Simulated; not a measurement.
Input for HfOBr, SMILES [O]=[Hf][Br] (connectivity only; charge and spin as stated), neutral, multiplicity 2, B3LYP-D3(BJ)/def2-TZVP.

Input for the program:
```yaml
crystal:
  periodic: [false, false, false]
  atoms:
    - {symbol: Hf, position_ang: [0.19917794, 0.74306545, -0.00000000]}
    - {symbol: O, position_ang: [-1.43257336, 1.39404757, -0.00000000]}
    - {symbol: Br, position_ang: [-0.08229214, -1.84723122, 0.00000000]}
basis:
  gaussian:
    orbitals: def2-TZVP
hamiltonian:
  xc: b3lyp
  dispersion: d3bj
magnetization: {spin_polarized: true, initial_magnetization: 1}
relax: {f_tol: 0.002, max_steps: 200}
```

Program output:

```
WARN dft: RAYON_NUM_THREADS=1 ignored (pool sized by the plan → 1); use --threads N
Functional definition: B3LYP
integrals: 0.05 GiB planned
937 factors; their error is unknown
mean field: 0.61 GiB planned
mean field evaluation 1: about -73390.6802 eV, gradient 5.8e1 eV
mean field evaluation 2: about -73154.1337 eV, gradient 1.7e2 eV
mean field evaluation 4: about -73403.2301 eV, gradient 9.2e0 eV
mean field evaluation 8: about -73403.6843 eV, gradient 1.1e-1 eV
mean field evaluation 16: about -73404.0415 eV, gradient 1.2e-3 eV
mean field -73404.04153307 eV, -2697.5487712938 hartree, gradient 6.4e-5 eV, S^2 0.751795; 2 other end points of the search recorded, 0 dependent functions left out
the calculation of the forces begins
reference -73404.04175434 eV, -2697.5487794254 hartree; 28, 27 occupied and 91, 92 virtual orbitals, 937 factors
relax step   1: F+E_penalty+E_count = -73404.18447756 eV  Δ(F+E_penalty+E_count) = +0.000e0 eV  max|allowed force component| = 9.473e-1 eV/Å  Δτ_max = 0.0000 Å  (48 SCF iters, accepted)
these checks for a lower state are left out or cut short: starts, cluster_reference, orbital_swaps, neighbouring_geometries, increment
integrals: 0.05 GiB planned
937 factors; their error is unknown
mean field: 0.61 GiB planned
mean field evaluation 32: about -73403.6623 eV, gradient 2.0e-2 eV
mean field -73404.01664107 eV, -2697.5478565296 hartree, gradient 1.6e-5 eV, S^2 0.751701; 0 other end points of the search recorded, 0 dependent functions left out
the calculation of the forces begins
reference -73404.01686244 eV, -2697.5478646651 hartree; 28, 27 occupied and 91, 92 virtual orbitals, 937 factors
relax step   2: F+E_penalty+E_count = -73404.15607883 eV  Δ(F+E_penalty+E_count) = +2.840e-2 eV  max|allowed force component| = 1.508e0 eV/Å  Δτ_max = 0.1926 Å  (49 SCF iters, rejected (line search))
these checks for a lower state are left out or cut short: starts, cluster_reference, orbital_swaps, neighbouring_geometries, increment
integrals: 0.05 GiB planned
937 factors; their error is unknown
mean field: 0.61 GiB planned
mean field -73404.09097545 eV, -2697.5505882680 hartree, gradient 1.2e-5 eV, S^2 0.751719; 0 other end points of the search recorded, 0 dependent functions left out
the calculation of the forces begins
reference -73404.09119745 eV, -2697.5505964261 hartree; 28, 27 occupied and 91, 92 virtual orbitals, 937 factors
relax step   3: F+E_penalty+E_count = -73404.23224939 eV  Δ(F+E_penalty+E_count) = -4.777e-2 eV  max|allowed force component| = 6.026e-1 eV/Å  Δτ_max = 0.0939 Å  (43 SCF iters, accepted)
these checks for a lower state are left out or cut short: starts, cluster_reference, orbital_swaps, neighbouring_geometries, increment
integrals: 0.05 GiB planned
937 factors; their error is unknown
mean field: 0.61 GiB planned
mean field -73404.09388653 eV, -2697.5506952480 hartree, gradient 2.5e-5 eV, S^2 0.751599; 0 other end points of the search recorded, 0 dependent functions left out
the calculation of the forces begins
reference -73404.09410844 eV, -2697.5507034031 hartree; 28, 27 occupied and 91, 92 virtual orbitals, 937 factors
relax step   4: F+E_penalty+E_count = -73404.23565033 eV  Δ(F+E_penalty+E_count) = -3.401e-3 eV  max|allowed force component| = 5.409e-1 eV/Å  Δτ_max = 0.0197 Å  (38 SCF iters, accepted)
these checks for a lower state are left out or cut short: starts, cluster_reference, orbital_swaps, neighbouring_geometries, increment
integrals: 0.05 GiB planned
937 factors; their error is unknown
mean field: 0.61 GiB planned
mean field -73404.09807329 eV, -2697.5508491088 hartree, gradient 1.9e-5 eV, S^2 0.751662; 0 other end points of the search recorded, 0 dependent functions left out
the calculation of the forces begins
reference -73404.09829506 eV, -2697.5508572587 hartree; 28, 27 occupied and 91, 92 virtual orbitals, 937 factors
relax step   5: F+E_penalty+E_count = -73404.24028145 eV  Δ(F+E_penalty+E_count) = -4.631e-3 eV  max|allowed force component| = 3.420e-2 eV/Å  Δτ_max = 0.0165 Å  (37 SCF iters, accepted)
these checks for a lower state are left out or cut short: starts, cluster_reference, orbital_swaps, neighbouring_geometries, increment
integrals: 0.05 GiB planned
937 factors; their error is unknown
mean field: 0.61 GiB planned
mean field evaluation 64: about -73403.7412 eV, gradient 1.8e0 eV
mean field -73404.09802714 eV, -2697.5508474128 hartree, gradient 2.5e-5 eV, S^2 0.751666; 0 other end points of the search recorded, 0 dependent functions left out
the calculation of the forces begins
reference -73404.09824886 eV, -2697.5508555609 hartree; 28, 27 occupied and 91, 92 virtual orbitals, 937 factors
relax step   6: F+E_penalty+E_count = -73404.24037075 eV  Δ(F+E_penalty+E_count) = -8.930e-5 eV  max|allowed force component| = 1.903e-3 eV/Å  Δτ_max = 0.0043 Å  (40 SCF iters, accepted)
integrals: 0.05 GiB planned
937 factors; their error is unknown
mean field: 0.61 GiB planned
mean field evaluation 96: about -73404.0980 eV, gradient 8.5e-5 eV
mean field -73404.09802714 eV, -2697.5508474128 hartree, gradient 2.1e-5 eV, S^2 0.751666; 2 other end points of the search recorded, 0 dependent functions left out
the calculation of the forces begins
reference -73404.09824886 eV, -2697.5508555609 hartree; 28, 27 occupied and 91, 92 virtual orbitals, 937 factors
Total energy: -73404.24059248 eV, -2697.5560865922 hartree
Atom 0 at     0.149568     0.682224    -0.000000 Å, force    -0.000410    -0.001291    -0.000000 eV/Å
Atom 1 at    -1.420243     1.448703     0.000000 Å, force     0.000495    -0.000613    -0.000000 eV/Å
Atom 2 at    -0.045012    -1.841046    -0.000000 Å, force    -0.000084     0.001904     0.000000 eV/Å
Dipole moment:     0.884308     0.295807    -0.000000 e Å
```

The calculation finished and met its thresholds.

Cost: very roughly 40 core-seconds.
